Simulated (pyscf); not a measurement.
H₂N–GeH₃ (SMILES [NH2][GeH3]) + H₂B–NH₂ (SMILES BN) -> H₂B–NH–GeH₃ (SMILES B[NH][GeH3]) + NH₃ (SMILES N) (four-centre exchange; singlet surface; H–N, B–N broken, B–N, H–N formed). Single points on ωB97X-D3(BJ)/def2-SVP structures (PySCF, gas phase). Energies in eV from the separated reactants.

```
level                   barrier  reaction energy
----------------------  -------  ---------------
ωB97X-D3(BJ)/def2-TZVP     0.51            -0.03
PBE/def2-TZVP              0.37            +0.02
r²SCAN/def2-TZVP           0.43             0.00
PBE0-D3(BJ)/def2-TZVP         …                …
ωB97M-D3(BJ)/def2-TZVP     0.55             0.00
HF/def2-TZVP                  …            +0.02
```

Question: Fill in the missing entries.

Answer: 
- PBE0-D3(BJ)/def2-TZVP, barrier: 0.36
- PBE0-D3(BJ)/def2-TZVP, reaction energy: 0.00
- HF/def2-TZVP, barrier: 1.40

The functionals in the table span 0.19 eV in this barrier, from PBE0-D3(BJ) to ωB97M-D3(BJ)/def2-TZVP. On the reactant side the descent ends in an adduct with a B–N contact, 0.26 eV under the separated species and 0.77 eV under the saddle at ωB97X-D3(BJ)/def2-TZVP. On the product side the descent ends in an adduct with a B–N contact, 0.33 eV under the separated species and 0.87 eV under the saddle at ωB97X-D3(BJ)/def2-TZVP. What is counted as formed (B–N) is already present as a longer contact in the reactant adduct; forming that adduct is a step of its own. What is counted as broken (B–N) persists as a longer contact in the product adduct; parting that adduct is a step of its own. This is the saddle that the search found; another between the same sides may lie lower. Elements up to Kr have no core potential and no relativistic terms here.
